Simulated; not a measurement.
# A failed many-body run on KSrYWO6 (F-43m)

What is wrong with this input for KSrYWO6 (F-43m)?

Main program and level: unnamed code; G0W0 on PBE, plane waves, PAW; PAW set soft_1.

### 1. Set-up

The structure is cubic, space group F-43m (No. 216). Conventional cell: a = 8.387 Å, b = 8.387 Å, c = 8.387 Å, α = 90.00°, β = 90.00°, γ = 90.00°. Nearest to K lie 12 O at 2.97 Å. Sr has 12 O at 2.97 Å nearest. Y has 6 O at 2.24 Å nearest. Nearest to W lie 6 O at 1.95 Å. Nearest to O lie 1 W at 1.95 Å and 1 Y at 2.24 Å and 2 K at 2.97 Å and 2 Sr at 2.97 Å. Farther neighbours and most contacts between anions are not listed.

The cell and positions are those that the Materials Project relaxed with its own functionals (PBE, PBE+U or r2SCAN), kept fixed. Spin-orbit coupling is left out unless a step names it.

### 2. First try

Contents of input.yaml:

```yaml
crystal:
  lattice:
    - [0.0, 4.19349146, 4.19349146]
    - [4.19349146, 0.0, 4.19349146]
    - [4.19349146, 4.19349146, 0.0]
  atoms:
    - { symbol: K, position: [0.25, 0.25, 0.25] }
    - { symbol: Sr, position: [0.75, 0.75, 0.75] }
    - { symbol: "Y", position: [0.5, 0.5, 0.5] }
    - { symbol: W, position: [0.0, 0.0, 0.0] }
    - { symbol: O, position: [0.76724227, 0.23275773, 0.23275773] }
    - { symbol: O, position: [0.23275773, 0.76724227, 0.76724227] }
    - { symbol: O, position: [0.76724227, 0.76724227, 0.23275773] }
    - { symbol: O, position: [0.23275773, 0.23275773, 0.76724227] }
    - { symbol: O, position: [0.23275773, 0.76724227, 0.23275773] }
    - { symbol: O, position: [0.76724227, 0.23275773, 0.76724227] }
kpoints:
  mp_grid: { grid: [2, 2, 2] }
hamiltonian:
  xc: pbe
  pseudopotentials: { kind: paw, paw: { folder: soft_1 } }
scf:
  occupations: { method: fixed }
  max_iter: 2
gw:
  n_empty_bands: 155
  ecut_chi: 60
  qp_bands: [v3, c3]
  qp_kpoints: band_edges
  screening: { model: contour_deformation }
```

The run is started by

```bash
> dft run input.yaml --threads 2 --pin off --max-ram 92160MiB --backend cuda --events-out ev --progress --plain --runs-dir out --devices 1 --max-vram 13GiB
```

Numbers of over 12 decimals in the logs are rounded to 6 here.

The log of the run:

```text
GPUs: using 1 of 1 available (devices: 1).
Engine: dft, x86_64-unknown-linux-gnu
Pseudopotentials: kind: paw
Pseudopotential: K, paw, valence charge 9, recommended cutoff 420 eV (normal), soft_1/K.paw
Pseudopotential: Sr, paw, valence charge 10, recommended cutoff 420 eV (normal), soft_1/Sr.paw
Pseudopotential: Y, paw, valence charge 11, recommended cutoff 420 eV (normal), soft_1/Y.paw
Pseudopotential: W, paw, valence charge 14, recommended cutoff 420 eV (normal), soft_1/W.paw
Pseudopotential: O, paw, valence charge 6, recommended cutoff 420 eV (normal), soft_1/O.paw
Functional definition: PBE
  parameter kappa = 0.804
  parameter beta = 0.066725
  exchange = pbe_x(kappa = kappa, mu = beta*pi^2/3)
  correlation = pbe_c(beta = beta)
device memory: the entry about to start is reckoned to put 1.9 GiB on a device that reports 46.8 GiB free (of which the cap on the GPU budget leaves the run 13.0 GiB)
GPU FFT provider: cuFFT
GPU libraries: cuBLAS 13.8.2, cuFFT 12.4.0, cuSOLVER 12.3.4
Crystal: 10 atoms, lattice volume = 147.488 Å³
Basis set: ecut = 420 eV, 2891 PW (Γ)
Bands: 50, of which v1, the nominal top of the filled ones, is band 40 counted from 1 (39 counted from 0)
Symmetry: 24 space group operations
Space group: F-43m (ITA 216), of the structure as read, at distance tolerance 5.3e-5 Å
k-points: 3 of 8
Non-local potential: K, projectors of the file, l = 0: 3, l = 1: 2, l = 2: 2
Non-local potential: Sr, projectors of the file, l = 0: 3, l = 1: 2, l = 2: 2
Non-local potential: Y, projectors of the file, l = 0: 3, l = 1: 2, l = 2: 2, l = 3: 1
Non-local potential: W, projectors of the file, l = 0: 3, l = 1: 2, l = 2: 2, l = 3: 1
Non-local potential: O, projectors of the file, l = 0: 2, l = 1: 2, l = 2: 1
PAW form: soft (Blöchl's): semilocal exchange-correlation on the pseudo side does not see the compensation charge
PAW one-centre angular grid: K, 110 points (default); XC on 64 Gauss nodes
PAW one-centre angular grid: Sr, 110 points (default); XC on 64 Gauss nodes
PAW one-centre angular grid: Y, 590 points (default); XC on 64 Gauss nodes
PAW one-centre angular grid: W, 590 points (default); XC on 64 Gauss nodes
PAW one-centre angular grid: O, 110 points (default); XC on 64 Gauss nodes
Initial density: superposition of atomic densities (chi_scale 0.1, normalization cell, long waves kept (reshape's long-wave potential 0.02 eV rms))
Initial wavefunctions: pseudopotential atomic-orbital guess
GPU buffer pool allocated for 64000 grid points (all kernels)
GPU transforms: local potential and band sums: pruned to the plane-wave sphere, on 40×40×40
Functional: x = pbe(κ = 0.804, μ = 0.219515), c = pbe(β = 0.066725)
SCF iter   1: F=—  HF=-22740.060698 eV  |F-HF|=—  |Δ(HF+E_count)|=         —  Δρ=8.25e-2  dr2=2.65e1  ethr=3.10e-3  ⟨swp⟩=16.0  Hψ=1891  notcnv=0
preconditioner: auto → Resta (q_TF=auto, 2.464 Å⁻¹)  ε∞=3.9  [insulator: Δε(μ)=3.178 eV  Ē_g=14.494 eV  n_scr=26 (ndim 8)  ℏωp=24.8 eV  f_vac=0.000  ε∞_Penn≈3.9]
SCF iter   2: F=—  HF=-22733.627927 eV  |F-HF|=—  |Δ(HF+E_count)|=    6.43e0  Δρ=3.19e-2  dr2=1.59e0  ethr=3.10e-3  ⟨swp⟩=11.0  Hψ=1379  notcnv=0
Error: did not converge after 2 iterations: dr2 = 1.59e0 (threshold 1.00e-7), under the density mixer `msr1`, which `scf.mixing.algorithm: auto` chose by the deck's other keys (type `scf.mixing.algorithm: msr1` to keep it); at k-index 0, counted from 0 in this SCF's own list of k-points, the highest band that the last eigensolve's fill by count filled, 8.005419 eV, and the lowest that it left empty, 10.398662 eV, lay [...]
```

Wall time 4.9 s (1 × NVIDIA H100 80GB HBM3 (shared by 6 runs) with 2 threads of AMD EPYC 7R13 (Zen 3), shared host); peak memory 0.88 GiB.

**Diagnosis.**

The run stopped without converging, so none of its numbers is a property of the system.

The program's message: “Error: did not converge after 2 iterations: dr2 = 1.59e0 (threshold 1.00e-7), under the density mixer `msr1`, which `scf.mixing.algorithm: auto` chose by the deck's other keys (type `scf.mixing.algori …”

The fault: too few SCF iterations. The ground state must converge before anything is built on it.

### 3. A better input

Now the one-shot GW correction: screening in the RPA, then the self-energy of the levels asked for. This step takes PAW set soft_1 files.

Changes to input.yaml since step 2:

```diff
@@ -23,6 +23,5 @@
   occupations: { method: fixed }
-  max_iter: 2
 gw:
-  n_empty_bands: 155
-  ecut_chi: 60
+  n_empty_bands: 375
+  ecut_chi: 108
   qp_bands: [v3, c3]
```

The log of the run:

```text
GPUs: using 1 of 1 available (devices: 1).
[...]
GPU FFT provider: cuFFT
GPU libraries: cuBLAS 13.8.2, cuFFT 12.4.0, cuSOLVER 12.3.4
Crystal: 10 atoms, lattice volume = 147.488 Å³
Basis set: ecut = 420 eV, 2891 PW (Γ)
Bands: 50, of which v1, the nominal top of the filled ones, is band 40 counted from 1 (39 counted from 0)
[... 1 set-up line left out ...]
[...]
k-points: 3 of 8
[...]
GPU buffer pool allocated for 64000 grid points (all kernels)
[...]
SCF iter   1: F=—  HF=-22740.051033 eV  |F-HF|=—  |Δ(HF+E_count)|=         —  Δρ=8.25e-2  dr2=2.65e1  ethr=3.10e-3  ⟨swp⟩=5.7  Hψ=584  notcnv=0  defer=21
[...]
SCF iter   9: F=-22733.383515 eV  HF=-22733.383515 eV  |F-HF|=2.66e-8  |Δ(HF+E_count)|=   1.67e-6  Δρ=5.62e-6  dr2=5.55e-8  ethr=1.25e-10  ⟨swp⟩=13.7  Hψ=847  notcnv=0
SCF 1 converged in 9 iterations: F = -22733.383515 eV  dr2 = 5.55e-8
[...]
0    38      7.8322   -25.8503     4.7889   -20.6361  0.7216     7.4032     7.4069  root
     0    39      7.8322   -25.8503     4.7889   -20.6361  0.7216     7.4032     7.4069  root
     0    40      7.8322   -25.8503     4.7889   -20.6361  0.7216     7.4032     7.4069  root
     0    41     10.2899   -13.1938    -4.3018   -18.3229  0.7811    11.1277    11.1171  root
     0    42     10.2899   -13.1938    -4.3018   -18.3229  0.7811    11.1277    11.1171  root
     0    43     10.2899   -13.1938    -4.3018   -18.3229  0.7811    11.1277    11.1171  root
     1    38      7.3242   -25.0046     4.7901   -19.7062  0.7194     6.8100     6.8160  root
     1    39      7.3242   -25.0046     4.7901   -19.7062  0.7194     6.8100     6.8160  root
[...]
2    40      7.7893   -25.7133     4.7644   -20.5199  0.7218     7.3565     7.3603  root
     2    41     10.2477   -13.1928    -4.4648   -18.4779  0.7817    11.0786    11.0679  root
     2    42     11.6536   -16.8166    -4.3389   -22.2251  0.7500    12.7455    12.7232  root
     2    43     11.6536   -16.8166    -4.3389   -22.2251  0.7500    12.7455    12.7232  root
[key lines of the parts left out:]
SCF converged after 9 iterations
Free energy (F): -22733.383515 eV
Fermi energy:    7.832201 eV
```

Elapsed: 7.8 s, on 1 × NVIDIA H100 80GB HBM3 (shared by 6 runs) with 2 threads; peak memory 1.2 GiB; 6.4 s of CPU time.

This step gave:

```yaml
bands_summed: 415
rpa_eps_infinity_on_this_mesh_eigenvalues: 5.176, 5.176, 5.176
plane_waves_in_the_screening_matrix: 339
q_points_in_the_mesh: 8
g0w0_gap_on_the_mesh: 3.661 eV
k_of_the_valence_top: 0, 0, 0
k_of_the_conduction_bottom: 0, -0.5, -0.5
starting_gap_on_the_mesh: 2.415 eV
z_at_the_valence_top: 0.7216
z_at_the_conduction_bottom: 0.7817
least_direct_g0w0_gap_on_the_computed_points: 3.708 eV
```

The gap on the mesh goes from 2.42 eV to 3.66 eV, a correction of +1.25 eV. Between the two edge states, bare exchange in place of the xc potential would open the gap by 10.50 eV, and correlation takes back 9.25 eV.

### 4. What came out

```
first try  : not converged after 4.9 s
better run : G0W0 gap on the mesh 3.66 eV (2×2×2 mesh, 375 empty bands, screening to 108 eV, PAW set soft_1 files)
```

In words: The second run differs in: empty bands, screening cutoff (eV) and iteration cap. Bands and cutoff are finite, so the gap is not at the basis limit. The miss can reach some tenths of an eV and take either sign; the mesh is an error of its own. The 2×2×2 mesh is coarse for this cell (its supercell is 12 Å along the shortest edge). The RPA ε∞ on it, from the PBE start, is 5.18; such meshes misread the long-range screening, most where the gap is narrow. The many-body steps are scalar-relativistic: spin-orbit coupling is not in them.

[Paths, hosts, dates, memory and timing lines, banners, echoed tables and standing remarks are left out of the program output.]

[Logs are printed without paths, hosts, clocks, repeated set-up lines and the standing remarks that a program may print on its own settings, such as how far it seeks lower states.]

[Runs of the session that timed out or met a known fault of the program may be left out.]

[Cells called generated may have been cut or substituted from an entry of the Crystallography Open Database or the Materials Project.]

[Hosts, paths, dates, database ids (printed as entryN), source tags and the programs' standing remarks are cut or masked in the printed files.]
